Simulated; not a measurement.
A set of cells, compared by their volume per atom.

Cell A: Zr3N4 (Pnma), 28 atoms in the cell; this is a cell whose start was taken from, or built on, an entry of a structure database, and that this text hasn't matched to a measured one, k-point mesh 10×4×3 on the run's own vectors.
```
Zr3N4
1.0
    0.00000    -3.28820     0.00000
   -9.83765     0.00000     0.00000
    0.00000     0.00000   -10.84249
Zr N
12 16
Cartesian
 -2.65483  -2.46615  -3.82926
 -7.18282  -0.82205  -7.01323
 -2.26400  -0.82205  -9.25050
 -7.57365  -2.46615  -1.59199
 -3.86489  -2.46615  -1.01183
 -5.97275  -0.82205  -9.83065
 -1.05393  -0.82205  -6.43308
 -8.78372  -2.46615  -4.40941
 -4.23614  -2.46615  -6.77554
 -5.60151  -0.82205  -4.06694
 -0.68269  -0.82205  -1.35430
 -9.15496  -2.46615  -9.48819
 -5.93068  -2.46615  -0.30436
 -3.90696  -0.82205 -10.53812
 -8.82579  -0.82205  -5.72561
 -1.01186  -2.46615  -5.11688
 -9.77635  -2.46615  -2.44374
 -0.06129  -0.82205  -8.39875
 -4.98012  -0.82205  -7.86498
 -4.85753  -2.46615  -2.97750
 -1.41037  -2.46615 -10.64741
 -8.42727  -0.82205  -0.19508
 -3.50845  -0.82205  -5.22617
 -6.32920  -2.46615  -5.61632
 -2.58322  -0.82205  -2.33224
 -7.25443  -2.46615  -8.51025
 -2.33561  -2.46615  -7.75348
 -7.50204  -0.82205  -3.08900
```

Cell B: Zr3N4 (I-43d), 14 atoms in the cell, k-point mesh 8×8×8 on the run's own vectors.
```
CELL_PARAMETERS angstrom
     -3.39138     3.39138     3.39138
      3.39138    -3.39138     3.39138
      3.39138     3.39138    -3.39138
ATOMIC_POSITIONS crystal
  Zr 0.12500 0.75000 0.87500
  Zr 0.37500 0.25000 0.62500
  Zr 0.87500 0.12500 0.75000
  Zr 0.62500 0.37500 0.25000
  Zr 0.75000 0.87500 0.12500
  Zr 0.25000 0.62500 0.37500
  N  0.63395 0.63395 0.63395
  N  0.50000 0.00000 0.36605
  N  0.00000 0.86605 0.50000
  N  0.36605 0.50000 0.00000
  N  0.50000 0.00000 0.86605
  N  0.13395 0.13395 0.13395
  N  0.86605 0.50000 0.00000
  N  0.00000 0.36605 0.50000
```

Plane-wave PAW calculations with the program, its PAW set soft_1. Each column's cells are at rest at that level. The structures are the rest points that the relaxations reached, not proven lowest. Larger cells are relaxed from a start prepared with the learned potential CHGNet, on a coarser mesh till forces fall under 0.03 eV/Å, which some starts already meet. The meshes named are those of the closing points.

Values (Å³):

| system | PBE |
|---|---|
| A | 12.53 |
| B | 11.14 |

With PBE the value of A exceeds that of B by 1.39 Å³.
